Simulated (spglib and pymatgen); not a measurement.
```cif
data_Mg6Nd3Ni27
_chemical_formula_sum 'Nd3 Mg6 Ni27'
_space_group_name_H-M_alt 'R-3m :H'
_space_group_IT_number 166
_space_group_name_Hall '-R 3 2"'
_cell_length_a 4.84982
_cell_length_b 4.84982
_cell_length_c 23.42161
_cell_angle_alpha 90.000
_cell_angle_beta 90.000
_cell_angle_gamma 120.000
loop_
_atom_site_label
_atom_site_type_symbol
_atom_site_symmetry_multiplicity
_atom_site_Wyckoff_symbol
_atom_site_fract_x
_atom_site_fract_y
_atom_site_fract_z
_atom_site_occupancy
Nd1 Nd 3 a 0.00000 0.00000 0.00000 1
Mg1 Mg 6 c 0.00000 0.00000 0.14443 1
Ni1 Ni 18 h 0.50129 0.00258 0.08482 1
Ni2 Ni 6 c 0.00000 0.00000 0.33368 1
Ni3 Ni 3 b 0.00000 0.00000 0.50000 1
```

### Question
Do the factor-group analysis of the Γ-point phonons.

### Answer
Point group -3m, 12 atoms in the primitive cell, 36 modes. Γ = 4A1g + A2g + 5Eg + A1u + 6A2u + 7Eu. Acoustic: A2u + Eu. IR active: 5A2u + 6Eu. Raman active: 4A1g + 5Eg. Silent: A2g + A1u. (Labels as in phonopy's character tables, standard setting.)

Structure: Materials Project mp-568207, relaxed with DFT. Worked out with spglib and pymatgen to 0.01 Å.
